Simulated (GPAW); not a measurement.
# How all numerical settings together moves the magnetism of Mn3IrN

Two starts of Mn3IrN are run at each rung of all numerical settings together. Which rung is enough?

Calculated with GPAW 26.7.0; PBE; plane waves with GPAW's PAW setups, scalar-relativistic.

### Step 1. Starting point

The structure is cubic, space group Pm-3m (No. 221). Conventional cell: a = 3.913 Å, b = 3.913 Å, c = 3.913 Å, α = 90.00°, β = 90.00°, γ = 90.00°. Nearest to Mn lie 2 N at 1.96 Å. Ir has 12 Mn at 2.77 Å nearest. N has 6 Mn at 1.96 Å nearest. Farther neighbours and most contacts between anions are not listed.

### Step 2. Rung 1 (280 eV, mesh 4×4×4), start ferro +++

Several settings change at once from rung to rung, from a quick look to a careful run; the headings and inputs name them.

File order1.py:

```python
import json
import numpy as np
from ase import Atoms
from ase.parallel import paropen, parprint
from gpaw import GPAW

atoms = Atoms(['Mn', 'Mn', 'Mn', 'Ir', 'N'],
    cell=[[3.913, 0.0, 0.0],
         [0.0, 3.913, 0.0],
         [0.0, 0.0, 3.913]],
    scaled_positions=[[0.0, 0.5, 0.5],
         [0.5, 0.0, 0.5],
         [0.5, 0.5, 0.0],
         [0.0, 0.0, 0.0],
         [0.5, 0.5, 0.5]],
    pbc=True,
    magmoms=[3.5, 3.5, 3.5, 0.0, 0.0])
atoms.calc = GPAW(mode={'name': 'pw', 'ecut': 280},
    xc='PBE',
    kpts={'size': (4, 4, 4), 'gamma': True},
    occupations={'name': 'methfessel-paxton', 'width': 0.2},
    convergence={'density': 1e-05, 'energy': 1e-05},
    maxiter=200,
    symmetry={'tolerance': 1e-4},
    txt='order1.txt')
e = atoms.get_potential_energy(force_consistent=True)
res = {'free_energy': e, 'energy_sigma0': atoms.get_potential_energy(), 'fermi_energy': atoms.calc.get_fermi_level()}
res['moments'] = atoms.get_magnetic_moments().tolist()
res['total'] = atoms.get_magnetic_moment()
parprint('site moments (muB):', np.round(res['moments'], 3))
parprint(f"total moment: {res['total']:.3f} muB")
parprint(f'free energy: {e:.6f} eV')
atoms.calc.write('order1.gpw')
with paropen('results.json', 'w') as f:
    json.dump(res, f)
```

Command:

```sh
> OMP_NUM_THREADS=1 mpirun -n 2 gpaw python order1.py > order1.log
```

Numbers of over 12 decimals in the logs are rounded to 6 here.

Output:

```text
site moments (muB): [ 2.58   2.58   2.58   0.343 -0.036]
total moment: 8.221 muB
free energy: -40.287472 eV

--- order1.txt ---
Input parameters:
  mode=PW(ecut=280),
  convergence={'density': 1e-05, 'energy': 1e-05},
  kpts=MonkhorstPack(size=(4, 4, 4), gamma=True),
  maxiter=200,
  occupations=Occupations(name='methfessel-paxton', width=0.2),
  symmetry=Symmetry(tolerance=0.0001),
  xc=XC(name='PBE')

Diagonalizing LCAO Hamiltonian
Converting LCAO to pw mode
   .---------.
  /|         |
 * |         |
 |Mn   N     |
 | |  Mn     |
 | .---------.
 |/    Mn   /
 Ir--------*

Atoms  # Å, Bohr magnetons
|   | symbol |        x |        y |        z |    initial magnetic moments |
|---|--------|----------|----------|----------|-----------------------------|
| 0 |     Mn | 0.000000 | 1.956500 | 1.956500 | ( 0.0000,  0.0000,  3.5000) |
| 1 |     Mn | 1.956500 | 0.000000 | 1.956500 | ( 0.0000,  0.0000,  3.5000) |
| 2 |     Mn | 1.956500 | 1.956500 | 0.000000 | ( 0.0000,  0.0000,  3.5000) |
| 3 |     Ir | 0.000000 | 0.000000 | 0.000000 | ( 0.0000,  0.0000,  0.0000) |
| 4 |      N | 1.956500 | 1.956500 | 1.956500 | ( 0.0000,  0.0000,  0.0000) |

Unit cell  # Å
| periodic |        x |        y |        z |  lengths |    angles |
|----------|----------|----------|----------|----------|-----------|
|      yes | 3.913000 | 0.000000 | 0.000000 | 3.913000 | 90.000000 |
|      yes | 0.000000 | 3.913000 | 0.000000 | 3.913000 | 90.000000 |
|      yes | 0.000000 | 0.000000 | 3.913000 | 3.913000 | 90.000000 |

Number of symmetries: 48

BZ-sampling:
  Number of BZ points: 64
  Number of IBZ points: 10

  Monkhorst-Pack size: [4, 4, 4]
  Monkhorst-Pack shift: [0.125, 0.125, 0.125]

Plane wave coefficients: 656
Cutoff: 280.0 eV

Spin-components: 2 (collinear spins)
Bands:           50
Projectors:      29
Spin-degeneracy: 1
Datatype:        complex128

Parallelization:
  kpt:    2
  domain: 1
  band:   1

Density:
  Valence electrons: 65.0
  Components: 2
  Grid points: [16 16 16]
  Charge: 0.0  # |e|

Potential:
  Grid points: [16 16 16]

[... setups left out ...]
Reference energy: -580508.835058  # eV

eigensolver:
  PPCG
  Converge bands: occupied
  niter=2

density mixing:
  MSR1-Mixer
  Pratt-step length: 0.05
  Maximum mixing coefficient: 0.75
  Old densities: 10
  SVD Regularization: 0.005
  Good broyden scale: 1.0
  Trust region scale: 1.0
  Backstep threshold: 4.0
  History deletion threshold: 6.0
  Fourier metric: weight=20.0, sigma=0.015

occupation numbers:
  Methfessel-Paxton:
    width: 0.2000  # eV
    order: 0

poisson solver:
  ecut: 2240.0  # eV

xc functional:
  name: PBE with 2 nearest neighbor stencil

convergence criteria:
- Maximum integral of absolute [dens]ity change: 1e-05 electrons / valence electron
- Maximum [total energy] change in last 3 cyles: 1e-05 eV / valence electron
- Maximum integral of absolute [eigenst]ate change: 4e-08 eV^2 / valence electron
maximum number of iterations: 200

SCF iterations
|iter     |      energy | eigst |  dens |  magmom |
|---------|-------------|-------|-------|---------|
|iter:   1|       0s |  -39.968046 | +0.18 |       | +10.5123|
|iter:   2|       0s |  -39.994230 | -2.03 | -1.26 | +10.4322|
|iter:   3|       1s |  -42.979175 | -1.32 | -1.27 |  +9.5743|
|iter:   4|       2s |  -42.186714 | -1.03 | -0.93 |  +9.6991|
|iter:   5|       3s |  -40.193258 | -1.82 | -1.10 |  +9.3879|
|iter:   6|       3s |  -40.266582 | -2.19 | -1.48 |  +8.8300|
|iter:   7|       4s |  -40.212807 | -3.00 | -1.76 |  +8.6485|
|iter:   8|       5s |  -40.212022 | -3.71 | -2.26 |  +8.6144|
|iter:   9|       6s |  -40.213149 | -4.13 | -2.36 |  +8.4636|
|iter:  10|       6s |  -40.212992 | -4.69 | -2.63 |  +8.3945|
|iter:  11|       7s |  -40.213041c| -4.96 | -2.92 |  +8.3669|
|iter:  12|       8s |  -40.213125c| -5.07 | -3.00 |  +8.2962|
|iter:  13|       8s |  -40.212986c| -5.32 | -3.44 |  +8.2364|
|iter:  14|       9s |  -40.212995c| -6.01 | -3.61 |  +8.2108|
|iter:  15|      10s |  -40.213023c| -7.04 | -4.35 |  +8.2171|
|iter:  16|      11s |  -40.213039c| -7.37 | -4.75 |  +8.2209|
|iter:  17|      11s |  -40.213040c| -8.70c| -5.52c|  +8.2212|

Converged in 17 steps
Energy contributions relative to reference atoms: (reference = -580508.835058)

Energy contributions:
  Kinetic:           4.090410
  Coulomb:           0.968618
  Zero:              0.944093
  External:          0.000000
  Xc:              -46.141729
  Entropy:          -0.148864
  Spinorbit:         0.000000
  ----------------------------
  Free energy:     -40.287472
  Extrapolated:    -40.213040

dipole moment: (-22.992998, -22.992998, -22.992998)  # |e|*Ang

Total magnetic moment: (0.000000, 0.000000, 8.221159)

Local magnetic moments
|        x |        y |         z |
|----------|----------|-----------|
| 0.000000 | 0.000000 |  2.579523 |  # Mn   0
| 0.000000 | 0.000000 |  2.579523 |  # Mn   1
| 0.000000 | 0.000000 |  2.579523 |  # Mn   2
| 0.000000 | 0.000000 |  0.342501 |  # Ir   3
| 0.000000 | 0.000000 | -0.035536 |  # N    4

Fermi level: 10.214
Eigenvalues  # (at kpt = [0.000, 0.000, 0.000])
| band index |      eig [eV] | occ [0-1] |      eig [eV] | occ [0-1] |
|------------|---------------|-----------|---------------|-----------|
|          0 |       -70.463 |     1.000 |       -67.538 |     1.000 |
|        ... |               |           |               |           |
|         24 |         5.691 |     1.000 |         6.851 |     1.000 |
|         25 |         7.771 |     1.000 |         9.692 |     1.000 |
|         26 |         7.771 |     1.000 |         9.692 |     1.000 |
|         27 |         7.771 |     1.000 |         9.692 |     1.000 |
|         28 |         8.773 |     1.000 |        11.104 |     0.000 |
|         29 |         8.773 |     1.000 |        11.104 |     0.000 |
|         30 |         9.553 |     1.000 |        12.083 |     0.000 |
|         31 |         9.759 |     0.999 |        12.083 |     0.000 |
|         32 |         9.759 |     0.999 |        12.616 |     0.000 |
|         33 |         9.759 |     0.999 |        12.616 |     0.000 |
|         34 |        10.182 |     0.591 |        12.616 |     0.000 |
|         35 |        10.182 |     0.591 |        12.630 |     0.000 |
|         36 |        11.014 |     0.000 |        12.630 |     0.000 |
|         37 |        11.014 |     0.000 |        12.630 |     0.000 |
|         38 |        11.014 |     0.000 |        12.838 |     0.000 |
|         39 |        12.085 |     0.000 |        14.037 |     0.000 |
|        ... |               |           |               |           |
|         49 |        27.239 |     0.000 |        27.485 |     0.000 |

No gap
No difference between direct/indirect transitions
```

It took 16 s on 2 MPI ranks of Arm Neoverse V1, shared host; peak memory 0.35 GiB; 32 s of CPU time.

Spin moment in the augmentation sphere by atom:

| atom | spin moment in the augmentation sphere (μB) |
| --- | --- |
| Mn1 | 2.58 |
| Mn2 | 2.58 |
| Mn3 | 2.58 |
| Ir4 | 0.34 |
| N5 | -0.04 |

Read from the output:

```
magnetization : 8.221 μB
final state   : ferromagnetic
```

After 17 cycles the largest moment stands at 2.58 μB.

### Step 3. Rung 1 (280 eV, mesh 4×4×4), start ferri ++-

The second start gives the energy difference between the two end states, the quantity that is followed up the ladder.

order2.py is the script of step 2 with these lines changed:

```diff
@@ -16,3 +16,3 @@
     pbc=True,
-    magmoms=[3.5, 3.5, 3.5, 0.0, 0.0])
+    magmoms=[3.5, 3.5, -3.5, 0.0, 0.0])
 atoms.calc = GPAW(mode={'name': 'pw', 'ecut': 280},
@@ -24,3 +24,3 @@
     symmetry={'tolerance': 1e-4},
-    txt='order1.txt')
+    txt='order2.txt')
 e = atoms.get_potential_energy(force_consistent=True)
@@ -32,3 +32,3 @@
 parprint(f'free energy: {e:.6f} eV')
-atoms.calc.write('order1.gpw')
+atoms.calc.write('order2.gpw')
 with paropen('results.json', 'w') as f:
```

Command:

```sh
> OMP_NUM_THREADS=1 mpirun -n 2 gpaw python order2.py > order2.log
```

Output:

```text
site moments (muB): [ 2.758e+00  2.758e+00 -2.733e+00  1.550e-01 -1.000e-03]
total moment: 3.042 muB
free energy: -41.022359 eV

--- order2.txt ---
Input parameters:
  mode=PW(ecut=280),
  convergence={'density': 1e-05, 'energy': 1e-05},
  kpts=MonkhorstPack(size=(4, 4, 4), gamma=True),
  maxiter=200,
  occupations=Occupations(name='methfessel-paxton', width=0.2),
  symmetry=Symmetry(tolerance=0.0001),
  xc=XC(name='PBE')

Diagonalizing LCAO Hamiltonian
Converting LCAO to pw mode
   .---------.
  /|         |
 * |         |
 |Mn   N     |
 | |  Mn     |
 | .---------.
 |/    Mn   /
 Ir--------*

Atoms  # Å, Bohr magnetons
|   | symbol |        x |        y |        z |    initial magnetic moments |
|---|--------|----------|----------|----------|-----------------------------|
| 0 |     Mn | 0.000000 | 1.956500 | 1.956500 | ( 0.0000,  0.0000,  3.5000) |
| 1 |     Mn | 1.956500 | 0.000000 | 1.956500 | ( 0.0000,  0.0000,  3.5000) |
| 2 |     Mn | 1.956500 | 1.956500 | 0.000000 | ( 0.0000,  0.0000, -3.5000) |
| 3 |     Ir | 0.000000 | 0.000000 | 0.000000 | ( 0.0000,  0.0000,  0.0000) |
| 4 |      N | 1.956500 | 1.956500 | 1.956500 | ( 0.0000,  0.0000,  0.0000) |

Number of symmetries: 16

BZ-sampling:
  Number of BZ points: 64
  Number of IBZ points: 18

  Monkhorst-Pack size: [4, 4, 4]
  Monkhorst-Pack shift: [0.125, 0.125, 0.125]

Plane wave coefficients: 656
Cutoff: 280.0 eV

Spin-components: 2 (collinear spins)
Bands:           46
Projectors:      29
Spin-degeneracy: 1
Datatype:        complex128

Parallelization:
  kpt:    2
  domain: 1
  band:   1

Density:
  Valence electrons: 65.0
  Components: 2
[...]
Converged in 16 steps
Energy contributions relative to reference atoms: (reference = -580508.835058)

Energy contributions:
  Kinetic:           3.561478
  Coulomb:           1.278663
  Zero:              0.951815
  External:          0.000000
  Xc:              -46.742101
  Entropy:          -0.072214
  Spinorbit:         0.000000
  ----------------------------
  Free energy:     -41.022359
  Extrapolated:    -40.986252

dipole moment: (-23.006608, -23.006608, -23.029223)  # |e|*Ang

Total magnetic moment: (0.000000, 0.000000, 3.041994)

Local magnetic moments
|        x |        y |         z |
|----------|----------|-----------|
| 0.000000 | 0.000000 |  2.757669 |  # Mn   0
| 0.000000 | 0.000000 |  2.757669 |  # Mn   1
| 0.000000 | 0.000000 | -2.733327 |  # Mn   2
| 0.000000 | 0.000000 |  0.154734 |  # Ir   3
| 0.000000 | 0.000000 | -0.001172 |  # N    4

Fermi level: 10.255
Eigenvalues  # (at kpt = [0.000, 0.000, 0.000])
| band index |      eig [eV] | occ [0-1] |      eig [eV] | occ [0-1] |
|------------|---------------|-----------|---------------|-----------|
|          0 |       -70.512 |     1.000 |       -70.668 |     1.000 |
|        ... |               |           |               |           |
|         23 |         5.951 |     1.000 |         6.320 |     1.000 |
|         24 |         5.951 |     1.000 |         6.320 |     1.000 |
|         25 |         8.055 |     1.000 |         8.433 |     1.000 |
|         26 |         8.055 |     1.000 |         8.433 |     1.000 |
[...]
|         36 |        11.660 |     0.000 |        12.646 |     0.000 |
|         37 |        12.011 |     0.000 |        12.646 |     0.000 |
|         38 |        12.460 |     0.000 |        12.804 |     0.000 |
|        ... |               |           |               |           |
|         45 |        22.462 |     0.000 |        22.709 |     0.000 |

No gap
No difference between direct/indirect transitions
```

Run time: 20 s. Hardware: 2 MPI ranks; peak memory 0.36 GiB; 40 s of CPU time.

Spin moment in the augmentation sphere by atom:

| atom | spin moment in the augmentation sphere (μB) |
| --- | --- |
| Mn1 | 2.76 |
| Mn2 | 2.76 |
| Mn3 | -2.73 |
| Ir4 | 0.15 |
| N5 | 0.00 |

Read from the output:

```
magnetization : 3.042 μB
final state   : ferrimagnetic
```

This start lies -245.0 meV a seeded atom from the first; its largest moment is 2.76 μB.

### Step 4. Rung 2 (380 eV, mesh 4×4×4), start ferro +++

order1.py is the script of step 2 with these lines changed:

```diff
@@ -17,6 +17,6 @@
     magmoms=[3.5, 3.5, 3.5, 0.0, 0.0])
-atoms.calc = GPAW(mode={'name': 'pw', 'ecut': 280},
+atoms.calc = GPAW(mode={'name': 'pw', 'ecut': 380},
     xc='PBE',
     kpts={'size': (4, 4, 4), 'gamma': True},
-    occupations={'name': 'methfessel-paxton', 'width': 0.2},
+    occupations={'name': 'methfessel-paxton', 'width': 0.15},
     convergence={'density': 1e-05, 'energy': 1e-05},
```

Command:

```sh
> OMP_NUM_THREADS=1 mpirun -n 2 gpaw python order1.py > order1.log
```

Output:

```text
site moments (muB): [ 2.747  2.747  2.747  0.345 -0.033]
total moment: 8.767 muB
free energy: -44.856708 eV

--- order1.txt ---
Input parameters:
  mode=PW(ecut=380),
  convergence={'density': 1e-05, 'energy': 1e-05},
  kpts=MonkhorstPack(size=(4, 4, 4), gamma=True),
  maxiter=200,
  occupations=Occupations(name='methfessel-paxton', width=0.15),
  symmetry=Symmetry(tolerance=0.0001),
  xc=XC(name='PBE')

[...]
|         27 |         7.646 |     1.000 |         9.739 |     1.000 |
[...]
|         37 |        10.908 |     0.000 |        12.688 |     0.000 |
|         38 |        10.908 |     0.000 |        12.866 |     0.000 |
|         39 |        12.205 |     0.000 |        14.225 |     0.000 |
|        ... |               |           |               |           |
|         49 |        27.001 |     0.000 |        27.287 |     0.000 |

No gap
No difference between direct/indirect transitions

[key lines of the parts left out:]
Free energy:     -44.856708
Converged in 16 steps
dipole moment: (-22.984872, -22.984872, -22.984872)  # |e|*Ang
Fermi level: 10.136
```

Elapsed: 23 s, on 2 MPI ranks; peak memory 0.37 GiB; 46 s of CPU time.

This step gave:

```yaml
magnetization: 8.767 μB
final_state: ferromagnetic
largest_moment: 2.747 μB
```

The largest moment moves by +0.17 μB from rung 1, at 1.4 times its CPU time.

### Step 5. Rung 2 (380 eV, mesh 4×4×4), start ferri ++-

order2.py is the script of step 3 with these lines changed:

```diff
@@ -17,6 +17,6 @@
     magmoms=[3.5, 3.5, -3.5, 0.0, 0.0])
-atoms.calc = GPAW(mode={'name': 'pw', 'ecut': 280},
+atoms.calc = GPAW(mode={'name': 'pw', 'ecut': 380},
     xc='PBE',
     kpts={'size': (4, 4, 4), 'gamma': True},
-    occupations={'name': 'methfessel-paxton', 'width': 0.2},
+    occupations={'name': 'methfessel-paxton', 'width': 0.15},
     convergence={'density': 1e-05, 'energy': 1e-05},
```

Command:

```sh
> OMP_NUM_THREADS=1 mpirun -n 2 gpaw python order2.py > order2.log
```

Output:

```text
site moments (muB): [ 2.791e+00  2.791e+00 -2.778e+00  1.570e-01 -2.000e-03]
total moment: 3.065 muB
free energy: -45.628396 eV

--- order2.txt ---
Input parameters:
  mode=PW(ecut=380),
  convergence={'density': 1e-05, 'energy': 1e-05},
  kpts=MonkhorstPack(size=(4, 4, 4), gamma=True),
  maxiter=200,
  occupations=Occupations(name='methfessel-paxton', width=0.15),
  symmetry=Symmetry(tolerance=0.0001),
[...]
|         26 |         7.968 |     1.000 |         8.346 |     1.000 |
[...]
|         36 |        11.597 |     0.000 |        12.568 |     0.000 |
|         37 |        11.934 |     0.000 |        12.568 |     0.000 |
|         38 |        12.382 |     0.000 |        12.746 |     0.000 |
|        ... |               |           |               |           |
|         45 |        22.605 |     0.000 |        22.855 |     0.000 |

No gap
No difference between direct/indirect transitions

[key lines of the parts left out:]
Free energy:     -45.628396
Converged in 18 steps
dipole moment: (-22.998946, -22.998946, -23.021668)  # |e|*Ang
Fermi level: 10.179
```

The job ended after 34 s (2 MPI ranks; peak memory 0.38 GiB).

Read from the output:

```yaml
magnetization: 3.065 μB
final_state: ferrimagnetic
largest_moment: 2.791 μB
```

This start lies -257.2 meV a seeded atom from the first, a change of -12.3 meV since rung 1; its largest moment is 2.79 μB.

### Step 6. Rung 3 (500 eV, mesh 6×6×6), start ferro +++

order1.py is the script of step 4 with these lines changed:

```diff
@@ -17,6 +17,6 @@
     magmoms=[3.5, 3.5, 3.5, 0.0, 0.0])
-atoms.calc = GPAW(mode={'name': 'pw', 'ecut': 380},
+atoms.calc = GPAW(mode={'name': 'pw', 'ecut': 500},
     xc='PBE',
-    kpts={'size': (4, 4, 4), 'gamma': True},
-    occupations={'name': 'methfessel-paxton', 'width': 0.15},
+    kpts={'size': (6, 6, 6), 'gamma': True},
+    occupations={'name': 'methfessel-paxton', 'width': 0.1},
     convergence={'density': 1e-05, 'energy': 1e-05},
```

Command:

```sh
> OMP_NUM_THREADS=1 mpirun -n 2 gpaw python order1.py > order1.log
```

Output:

```text
site moments (muB): [ 2.765  2.765  2.765  0.227 -0.035]
total moment: 8.690 muB
free energy: -46.738116 eV

--- order1.txt ---
Input parameters:
  mode=PW(ecut=500),
  convergence={'density': 1e-05, 'energy': 1e-05},
  kpts=MonkhorstPack(size=(6, 6, 6), gamma=True),
  maxiter=200,
  occupations=Occupations(name='methfessel-paxton', width=0.1),
  symmetry=Symmetry(tolerance=0.0001),
  xc=XC(name='PBE')

[...]
|         27 |         7.633 |     1.000 |         9.742 |     1.000 |
[...]
|         37 |        10.888 |     0.000 |        12.715 |     0.000 |
|         38 |        10.888 |     0.000 |        12.869 |     0.000 |
|         39 |        12.312 |     0.000 |        14.308 |     0.000 |
|        ... |               |           |               |           |
|         49 |        26.933 |     0.000 |        27.204 |     0.000 |

No gap
No difference between direct/indirect transitions

[key lines of the parts left out:]
Free energy:     -46.738116
Converged in 13 steps
dipole moment: (-22.995472, -22.995472, -22.995472)  # |e|*Ang
Fermi level: 10.129
```

Run time: 45 s. Hardware: 2 MPI ranks; peak memory 0.43 GiB.

Numbers from this step:

| Quantity | Value |
| --- | --- |
| magnetization | 8.690 μB |
| final state | ferromagnetic |
| largest moment | 2.765 μB |

The largest moment moves by +0.02 μB from rung 2, at 2.0 times its CPU time.

### Step 7. Rung 3 (500 eV, mesh 6×6×6), start ferri ++-

order2.py is the script of step 5 with these lines changed:

```diff
@@ -17,6 +17,6 @@
     magmoms=[3.5, 3.5, -3.5, 0.0, 0.0])
-atoms.calc = GPAW(mode={'name': 'pw', 'ecut': 380},
+atoms.calc = GPAW(mode={'name': 'pw', 'ecut': 500},
     xc='PBE',
-    kpts={'size': (4, 4, 4), 'gamma': True},
-    occupations={'name': 'methfessel-paxton', 'width': 0.15},
+    kpts={'size': (6, 6, 6), 'gamma': True},
+    occupations={'name': 'methfessel-paxton', 'width': 0.1},
     convergence={'density': 1e-05, 'energy': 1e-05},
```

Command:

```sh
> OMP_NUM_THREADS=1 mpirun -n 2 gpaw python order2.py > order2.log
```

Output:

```text
site moments (muB): [ 2.685  2.685 -2.764  0.08  -0.005]
total moment: 2.754 muB
free energy: -47.431131 eV

--- order2.txt ---
Input parameters:
  mode=PW(ecut=500),
  convergence={'density': 1e-05, 'energy': 1e-05},
  kpts=MonkhorstPack(size=(6, 6, 6), gamma=True),
  maxiter=200,
  occupations=Occupations(name='methfessel-paxton', width=0.1),
  symmetry=Symmetry(tolerance=0.0001),
  xc=XC(name='PBE')

[...]
|         26 |         7.968 |     1.000 |         8.277 |     1.000 |
[...]
|         36 |        11.557 |     0.000 |        12.442 |     0.000 |
|         37 |        11.887 |     0.000 |        12.442 |     0.000 |
|         38 |        12.308 |     0.000 |        12.657 |     0.000 |
|        ... |               |           |               |           |
|         45 |        22.665 |     0.000 |        22.877 |     0.000 |

No gap
No difference between direct/indirect transitions


[key lines of the parts left out:]
Free energy:     -47.431131
Converged in 18 steps
dipole moment: (-23.014577, -23.014577, -23.031918)  # |e|*Ang
Fermi level: 10.196
```

It took 99 s on 2 MPI ranks; peak memory 0.48 GiB; 3.3 min of CPU time.

This step gave:

| Quantity | Value |
| --- | --- |
| magnetization | 2.754 μB |
| final state | ferrimagnetic |
| largest moment | 2.764 μB |

This start lies -231.0 meV a seeded atom from the first, a change of +26.2 meV since rung 2; its largest moment is 2.76 μB.

(Continued in part 2 of 2.)

[Logs and program files are shortened in this print: banners, set-up blocks, solver, clock and traceback lines can be left out without a mark of their own.]

[Logs are printed without paths, hosts, clocks, repeated set-up lines and the standing remarks that a program may print on its own settings, such as how far it seeks lower states.]

[Hosts, paths, dates, database ids (printed as entryN), source tags and the programs' standing remarks are cut or masked in the printed files.]

[Where a cell is said to come from a database of computed structures, the database is the Materials Project.]
